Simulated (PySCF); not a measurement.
Level of theory: PBE-D3(BJ)/def2-TZVP // B3LYP-D3(BJ)/def2-TZVP run with PySCF 2.14.0. All species are isolated molecules in the gas phase. One relaxed conformer stands for a flexible species; it need not be the lowest. Excitations are Tamm–Dancoff values on a coarser integration grid. The basis has no diffuse functions, so Rydberg states are missing or too high.

Reference species (SMILES): `OC[SiH2]O` (neutral, multiplicity 1).

```
Property               Result
-------------------  --------
T1 excitation (TDA)   4.90 eV
HOMO                 -5.93 eV
LUMO                 -0.89 eV
```

Changed species: `CO[SiH2]O` (C–O–Si–O torsion -165°, O–Si–O–H torsion 55°).

Task: What does the change do to the T1 excitation (TDA), HOMO and LUMO?

Result: the T1 excitation (TDA) goes up by 1.29 eV, to 6.19 eV; the HOMO decreases by 0.69 eV, to -6.62 eV; the LUMO goes up by 0.58 eV, to -0.31 eV.
